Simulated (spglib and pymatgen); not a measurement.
**ZrFe2: a form to analyse**

```yaml
crystal:
  lattice:
    - [5.02308, 0.00000, 0.00000]
    - [-2.51154, 4.35011, 0.00000]
    - [0.00000, 0.00000, 16.42638]
  atoms:
    - { symbol: Zr, position: [0.00000, 0.00000, 0.40534] }
    - { symbol: Zr, position: [0.00000, 0.00000, 0.59466] }
    - { symbol: Zr, position: [0.00000, 0.00000, 0.90534] }
    - { symbol: Zr, position: [0.00000, 0.00000, 0.09466] }
    - { symbol: Zr, position: [0.33333, 0.66667, 0.65622] }
    - { symbol: Zr, position: [0.66667, 0.33333, 0.34378] }
    - { symbol: Zr, position: [0.66667, 0.33333, 0.15622] }
    - { symbol: Zr, position: [0.33333, 0.66667, 0.84378] }
    - { symbol: Fe, position: [0.33333, 0.66667, 0.37634] }
    - { symbol: Fe, position: [0.66667, 0.33333, 0.62366] }
    - { symbol: Fe, position: [0.66667, 0.33333, 0.87634] }
    - { symbol: Fe, position: [0.33333, 0.66667, 0.12366] }
    - { symbol: Fe, position: [0.50000, 0.50000, 0.50000] }
    - { symbol: Fe, position: [0.00000, 0.50000, 0.00000] }
    - { symbol: Fe, position: [0.50000, 0.00000, 0.50000] }
    - { symbol: Fe, position: [0.50000, 0.50000, 0.00000] }
    - { symbol: Fe, position: [0.00000, 0.50000, 0.50000] }
    - { symbol: Fe, position: [0.50000, 0.00000, 0.00000] }
    - { symbol: Fe, position: [0.16657, 0.83343, 0.25000] }
    - { symbol: Fe, position: [0.83343, 0.16657, 0.75000] }
    - { symbol: Fe, position: [0.33314, 0.16657, 0.75000] }
    - { symbol: Fe, position: [0.66686, 0.83343, 0.25000] }
    - { symbol: Fe, position: [0.16657, 0.33314, 0.25000] }
    - { symbol: Fe, position: [0.83343, 0.66686, 0.75000] }
```

Task: Convert this structure to an XYZ file.

Result: 
```xyz
24
Lattice="5.0231 0.0000 0.0000 -2.5115 4.3501 0.0000 0.0000 0.0000 16.4264" Properties=species:S:1:pos:R:3 pbc="T T T"
Zr     0.0000     0.0000     6.6583
Zr     0.0000     0.0000     9.7681
Zr     0.0000     0.0000    14.8715
Zr     0.0000     0.0000     1.5549
Zr     0.0000     2.9001    10.7793
Zr     2.5115     1.4500     5.6471
Zr     2.5115     1.4500     2.5661
Zr     0.0000     2.9001    13.8603
Fe     0.0000     2.9001     6.1819
Fe     2.5115     1.4500    10.2445
Fe     2.5115     1.4500    14.3951
Fe     0.0000     2.9001     2.0313
Fe     1.2558     2.1751     8.2132
Fe    -1.2558     2.1751     0.0000
Fe     2.5115     0.0000     8.2132
Fe     1.2558     2.1751     0.0000
Fe    -1.2558     2.1751     8.2132
Fe     2.5115     0.0000     0.0000
Fe    -1.2565     3.6255     4.1066
Fe     3.7680     0.7246    12.3198
Fe     1.2550     0.7246    12.3198
Fe     1.2565     3.6255     4.1066
Fe     0.0000     1.4492     4.1066
Fe     2.5115     2.9009    12.3198
```

The structure is the DFT-relaxed one (GGA, GGA+U or r2SCAN) of Materials Project entry mp-1190681. By spglib and pymatgen, symprec 0.01 Å.
